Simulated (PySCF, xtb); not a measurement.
Mg(Et)(GeH3) (C2H8GeMg), SMILES C[CH2][Mg][GeH3].

GFN2-xTB (xtb 6.7.1) at its own geometry gives an orbital gap of 2.62 eV and a dipole moment of 4.33 D.

The structure is a stationary point at B3LYP-D3(BJ)/def2-SVP. The structure was generated by enumeration; whether it is a known compound was not checked. One conformer was computed; it need not be the lowest.

Task: What does PBE/def2-TZVP (PySCF) give? (Estimate from the structure and the level; the computed values follow.)

Result: gap 3.77 eV (levels -5.24 and -1.47 eV), dipole 1.46 D.
